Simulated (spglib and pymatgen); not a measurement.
# Y2S2O: one structure

The cell below is in an arbitrary setting: basis, origin, orientation and order of atoms are not standard.

```yaml
crystal:
  lattice:
    - [-9.41034, 0.00000, 6.77047]
    - [-9.41034, -6.88957, 6.77047]
    - [8.27537, 6.88957, 0.00000]
  atoms:
    - { symbol: O, position: [0.82682, 0.50701, 0.64360] }
    - { symbol: O, position: [0.09364, 0.03929, 0.67588] }
    - { symbol: O, position: [0.15262, 0.68121, 0.14360] }
    - { symbol: O, position: [0.41944, 0.21349, 0.17588] }
    - { symbol: S, position: [0.97625, 0.47671, 0.30320] }
    - { symbol: S, position: [0.27001, 0.24379, 0.51628] }
    - { symbol: S, position: [0.80901, 0.75039, 0.16644] }
    - { symbol: S, position: [0.43725, 0.97011, 0.65304] }
    - { symbol: S, position: [0.92225, 0.03071, 0.80320] }
    - { symbol: S, position: [0.67037, 0.23699, 0.15304] }
    - { symbol: S, position: [0.57589, 0.48351, 0.66644] }
    - { symbol: S, position: [0.32401, 0.68979, 0.01628] }
    - { symbol: Y, position: [0.53884, 0.19460, 0.79825] }
    - { symbol: Y, position: [0.31574, 0.41758, 0.52123] }
    - { symbol: Y, position: [0.70742, 0.52590, 0.02123] }
    - { symbol: Y, position: [0.19199, 0.61289, 0.30682] }
    - { symbol: Y, position: [0.93052, 0.30292, 0.29825] }
    - { symbol: Y, position: [0.05427, 0.10761, 0.51266] }
    - { symbol: Y, position: [0.84315, 0.81873, 0.01266] }
    - { symbol: Y, position: [0.40311, 0.90177, 0.80682] }
```

Problem. What is the symmetry of this crystal? Give space group, standard cell and sites.

Solution. Monoclinic, point group 2/m, Pearson symbol mP20; the primitive cell holds 20 atoms. Sites, in one of the equivalent choices of origin:

Space group P2₁/c (No. 14); a = 8.2754 Å, b = 6.8896 Å, c = 6.8649 Å, α = 90.00°, β = 99.52°, γ = 90.00°

```json
[
 {"atom": "Y", "site": "4e", "symmetry": "1", "x": "0.1384", "y": "0.0542", "z": "0.2501"},
 {"atom": "Y", "site": "4e", "symmetry": "1", "x": "0.5756", "y": "0.1444", "z": "0.3215"},
 {"atom": "S", "site": "4e", "symmetry": "1", "x": "0.0761", "y": "0.7230", "z": "0.0304"},
 {"atom": "S", "site": "4e", "symmetry": "1", "x": "0.3193", "y": "0.3666", "z": "0.4240"},
 {"atom": "O", "site": "4e", "symmetry": "1", "x": "0.6166", "y": "0.4129", "z": "0.1495"}
]
```

Coordinates from mp-8869 of the Materials Project (computed, not measured). Worked out with spglib and pymatgen to 0.01 Å.
